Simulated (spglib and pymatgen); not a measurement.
An unreduced description of a crystal follows.

```cif
data_Bi8Br4Ru2
_chemical_formula_sum 'Bi8 Br4 Ru2'
_space_group_name_H-M_alt 'P 1'
_space_group_IT_number 1
_cell_length_a 9.09588
_cell_length_b 8.89784
_cell_length_c 11.10005
_cell_angle_alpha 127.280
_cell_angle_beta 51.111
_cell_angle_gamma 92.874
loop_
_space_group_symop_operation_xyz
  'x, y, z'
loop_
_atom_site_label
_atom_site_type_symbol
_atom_site_fract_x
_atom_site_fract_y
_atom_site_fract_z
_atom_site_occupancy
Bi1 Bi 0.79385 0.18497 0.83471 1
Bi2 Bi 0.90377 0.29489 0.46755 1
Bi3 Bi 0.01144 0.40256 0.70797 1
Bi4 Bi 0.17604 0.56716 0.24867 1
Bi5 Bi 0.26640 0.65752 0.95982 1
Bi6 Bi 0.52158 0.91270 0.05359 1
Bi7 Bi 0.43122 0.82234 0.34244 1
Bi8 Bi 0.68618 0.07730 0.59429 1
Br1 Br 0.66679 0.05791 0.26611 1
Br2 Br 0.03083 0.42195 0.03615 1
Br3 Br 0.46014 0.85126 0.79371 1
Br4 Br 0.23748 0.62860 0.50855 1
Ru1 Ru 0.55760 0.53114 0.94234 1
Ru2 Ru 0.14002 0.94872 0.35992 1
```

What is the symmetry of this crystal? Give space group, standard cell and sites.

Monoclinic, point group 2/m, Pearson symbol mS28; the primitive cell holds 14 atoms. Sites, in one of the equivalent choices of origin:

Space group C2/m (No. 12); a = 16.4279 Å, b = 6.8419 Å, c = 11.1000 Å, α = γ = 90.00°, β = 131.01°

| atom | site | symmetry | x | y | z |
|---|---|---|---|---|---|
| Bi | 4i | m | 0.0550 | 0.5000 | 0.3714 |
| Bi | 4i | m | 0.3374 | 0.0000 | 0.2805 |
| Bi | 4i | m | 0.1728 | 0.0000 | 0.5752 |
| Bi | 4i | m | 0.0824 | 0.0000 | 0.7737 |
| Ru | 4h | 2 | 0.5000 | 0.2912 | 0.5000 |
| Br | 4i | m | 0.1113 | 0.0000 | 0.2539 |
| Br | 4i | m | 0.1820 | 0.5000 | 0.0670 |

Structure: Materials Project mp-541772, relaxed with DFT. Worked out with spglib and pymatgen to 0.01 Å.
